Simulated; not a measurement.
Input (CCSDT(Q)/aug-cc-pVDZ):

Input for the program:
```yaml
crystal:
  periodic: [false, false, false]
  atoms:
    - {symbol: Ge, position_ang: [-1.23988056, 0.09646322, -0.02172866]}
    - {symbol: Ge, position_ang: [1.19078643, -0.12054210, -0.00467698]}
    - {symbol: H, position_ang: [-1.71185092, 1.49527847, -0.48818267]}
    - {symbol: H, position_ang: [-1.87582813, -0.19626248, 1.35917749]}
    - {symbol: H, position_ang: [1.57356472, -1.54740847, 0.42332836]}
    - {symbol: H, position_ang: [1.84805064, 0.87959144, 0.96943908]}
    - {symbol: H, position_ang: [1.73707592, 0.13932522, -1.41878171]}
basis:
  gaussian:
    orbitals: aug-cc-pVDZ
magnetization: {spin_polarized: true, initial_magnetization: 1}
correlation: {method: ccsdt_q, electrons: outside_noble_gas}
```

Output:

```
Functional definition: HF
integrals: 0.52 GiB planned
2082 factors; integrals over basis functions are off by at most 1.9e-7 eV
mean field: 1.01 GiB planned
mean field evaluation 1: about -113022.6476 eV, gradient 8.6e0 eV
mean field evaluation 2: about -113022.6485 eV, gradient 8.6e0 eV
mean field evaluation 4: about -113023.7636 eV, gradient 6.5e-1 eV
mean field evaluation 8: about -113023.7738 eV, gradient 3.3e-3 eV
mean field evaluation 16: about -113023.7738 eV, gradient 1.4e-6 eV
mean field -113023.77381523 eV, -4153.5470774442 hartree, gradient 1.4e-6 eV, S^2 0.757132; 0 other end points of the search recorded, 0 dependent functions left out
28 core orbitals not correlated
reference -113023.77381523 eV, -4153.5470774442 hartree; 7, 6 occupied and 82, 83 virtual orbitals, 2082 factors
second order -5.23582790 eV of doubles, -0.00000000 eV of singles
coupled cluster: 3.87 GiB planned
cycle   1  -6.15619579 eV  change   -9.2e-1 eV  update   8.3e-2
cycle   2  -6.65249115 eV  change   -5.0e-1 eV  update   3.4e-2
cycle   3  -6.70538690 eV  change   -5.3e-2 eV  update   1.2e-2
cycle   4  -6.70693138 eV  change   -1.5e-3 eV  update   5.2e-3
cycle   5  -6.70760374 eV  change   -6.7e-4 eV  update   1.9e-3
cycle   6  -6.70626434 eV  change    1.3e-3 eV  update   8.9e-4
cycle   7  -6.70625013 eV  change    1.4e-5 eV  update   4.0e-4
cycle   8  -6.70672420 eV  change   -4.7e-4 eV  update   1.9e-4
cycle   9  -6.70675996 eV  change   -3.6e-5 eV  update   7.8e-5
cycle  10  -6.70665702 eV  change    1.0e-4 eV  update   3.6e-5
cycle  11  -6.70665178 eV  change    5.2e-6 eV  update   1.8e-5
cycle  12  -6.70666375 eV  change   -1.2e-5 eV  update   8.6e-6
cycle  13  -6.70667765 eV  change   -1.4e-5 eV  update   4.1e-6
cycle  14  -6.70668149 eV  change   -3.8e-6 eV  update   1.9e-6
cycle  15  -6.70667993 eV  change    1.6e-6 eV  update   9.3e-7
cycle  16  -6.70667886 eV  change    1.1e-6 eV  update   4.3e-7
perturbative correction -0.00628622 eV, -0.0002310144 hartree
Total energy: -113030.48678031 eV, -4153.7937743606 hartree
```
